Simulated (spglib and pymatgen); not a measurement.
# EuMgH4: one structure

```
CELL_PARAMETERS angstrom
      1.92983    -6.56741     0.00000
      1.92983     6.56741     0.00000
      0.00000     0.00000     5.56588
ATOMIC_POSITIONS crystal
  Eu 0.15158 0.84842 0.25337
  Eu 0.84842 0.15158 0.75337
  Mg 0.41701 0.58299 0.30481
  Mg 0.58299 0.41701 0.80481
  H  0.33364 0.66636 0.02656
  H  0.66636 0.33364 0.52656
  H  0.29743 0.70257 0.50444
  H  0.70257 0.29743 0.00444
  H  0.06686 0.93314 0.85254
  H  0.93314 0.06686 0.35254
  H  0.54485 0.45515 0.15727
  H  0.45515 0.54485 0.65727
```

Question: Give the reciprocal lattice vectors (with 2π) and the volume of the Brillouin zone.

Answer: rows in 1/Å:
```
 1.6279  -0.4784   0.0000
 1.6279   0.4784   0.0000
 0.0000   0.0000   1.1289
```

Zone volume 1.758 Å⁻³.

Question: How many irreducible k-points remain of a Γ-centred 12×12×8 mesh, with time reversal?

Answer: 215 of 1152.

The structure is the DFT-relaxed one (GGA, GGA+U or r2SCAN) of Materials Project entry mp-643756. Analysis: spglib and pymatgen, 0.01 Å.
